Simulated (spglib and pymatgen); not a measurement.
Total pair distribution g(r) of the ideal crystal, all pairs weighted alike, broadened by a Gaussian of σ = 0.08 Å:

(r (Å), g(r)): (1.7, 0.00); (1.8, 0.09); (1.9, 0.91); (2.0, 3.20); (2.1, 3.81); (2.2, 1.61); (2.3, 0.36); (2.4, 0.03); (2.5, 0.00); (2.6, 0.09); (2.7, 0.58); (2.8, 1.14); (2.9, 1.17); (3.0, 1.32); (3.1, 1.41); (3.2, 0.90); (3.3, 1.08); (3.4, 1.35); (3.5, 1.72); (3.6, 1.75); (3.7, 1.35); (3.8, 1.45); (3.9, 1.08); (4.0, 0.58); (4.1, 0.40); (4.2, 0.28); (4.3, 0.11); (4.4, 0.22); (4.5, 0.56); (4.6, 0.92); (4.7, 1.15); (4.8, 1.23); (4.9, 1.48); (5.0, 1.47); (5.1, 0.98); (5.2, 1.16); (5.3, 1.88); (5.4, 1.77); (5.5, 1.12); (5.6, 0.89); (5.7, 0.57); (5.8, 0.31); (5.9, 0.26); (6.0, 0.42)

**Question.** Which structure gives this pair distribution?
A) Li2Fe3SbO8, P6₃mc (No. 186), a = b = 6.0064 Å, c = 9.7789 Å, α = β = 90.00°, γ = 120.00°
B) Li2Co(SO4)2, P2₁/c (No. 14), a = 5.0238 Å, b = 8.2062 Å, c = 8.9141 Å, α = γ = 90.00°, β = 121.78°
C) LiCoSbO4, Imma (No. 74), a = 6.0421 Å, b = 6.2042 Å, c = 8.8507 Å, α = β = γ = 90.00°

**Answer.** C, LiCoSbO4, Imma (No. 74), a = 6.0421 Å, b = 6.2042 Å, c = 8.8507 Å, α = β = γ = 90.00°

Other candidates: Li2Co(SO4)2, DFT-relaxed, Materials Project mp-1194281; Li2Fe3SbO8, DFT-relaxed, Materials Project mp-771712.

Structure: Materials Project mp-773085, relaxed with DFT. Analysis: spglib and pymatgen, 0.01 Å.
